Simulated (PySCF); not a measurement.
A structure optimised at PBE-D3(BJ)/def2-SVP, used in a PySCF frequency run:

```xyz
12

C     -0.3573     2.7100     0.0000
C      0.5775     1.7338     0.0000
B      0.2332     0.2293     0.0000
O     -1.0564    -0.3111     0.0000
C     -0.8867    -1.6770     0.0000
C      0.4358    -1.9726     0.0000
O      1.1699    -0.8072     0.0000
H     -1.4342     2.4693     0.0000
H     -0.0932     3.7808     0.0000
H      1.6435     2.0235     0.0000
H     -1.7789    -2.3126     0.0000
H      0.9731    -2.9271     0.0000
```
Charge 0, spin multiplicity 1.

Q: Write its SMILES, formula and point group.

A: C=CB1OC=CO1, C₄H₅BO₂, Cs

Q: What are its rotational constants (standard atomic weights)?

A: 7.5949, 1.9741, 1.5669 GHz
